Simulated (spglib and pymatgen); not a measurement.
Simulated powder pattern, Co Kα, λ = 1.79026 Å (kinematic, ideal powder, no thermal factors, no anomalous dispersion; the 14 strongest lines at most, above 1 %, up to 2θ = 90°):

```json
[
 {"2θ (°)": "28.86", "I/Imax (%)": "55"},
 {"2θ (°)": "34.59", "I/Imax (%)": "56"},
 {"2θ (°)": "37.65", "I/Imax (%)": "100"},
 {"2θ (°)": "37.78", "I/Imax (%)": "25"},
 {"2θ (°)": "44.64", "I/Imax (%)": "13"},
 {"2θ (°)": "48.12", "I/Imax (%)": "17"},
 {"2θ (°)": "52.05", "I/Imax (%)": "20"},
 {"2θ (°)": "54.40", "I/Imax (%)": "8.8"},
 {"2θ (°)": "59.93", "I/Imax (%)": "9.9"},
 {"2θ (°)": "62.65", "I/Imax (%)": "9.8"},
 {"2θ (°)": "66.00", "I/Imax (%)": "14"},
 {"2θ (°)": "67.96", "I/Imax (%)": "16"},
 {"2θ (°)": "68.04", "I/Imax (%)": "8.5"},
 {"2θ (°)": "80.38", "I/Imax (%)": "11"}
]
```

Question: Pick the candidate that matches the pattern.
A) LiMgAlH6, P321 (No. 150), a = b = 8.0005 Å, c = 4.3738 Å, α = β = 90.00°, γ = 120.00°
B) KLi2H3O3, P2₁/m (No. 11), a = 5.7819 Å, b = 5.1646 Å, c = 6.3224 Å, α = γ = 90.00°, β = 103.14°
C) K2LiAlH6, R-3m, hexagonal axes (No. 166), a = b = 5.5484 Å, c = 27.0436 Å, α = β = 90.00°, γ = 120.00°

Answer: C, K2LiAlH6, R-3m, hexagonal axes (No. 166), a = b = 5.5484 Å, c = 27.0436 Å, α = β = 90.00°, γ = 120.00°

Other candidates: KLi2H3O3, DFT-relaxed, Materials Project mp-1188395; LiMgAlH6, DFT-relaxed, Materials Project mp-1193498.

Structure: Materials Project mp-23774, relaxed with DFT. Worked out with spglib and pymatgen to 0.01 Å.
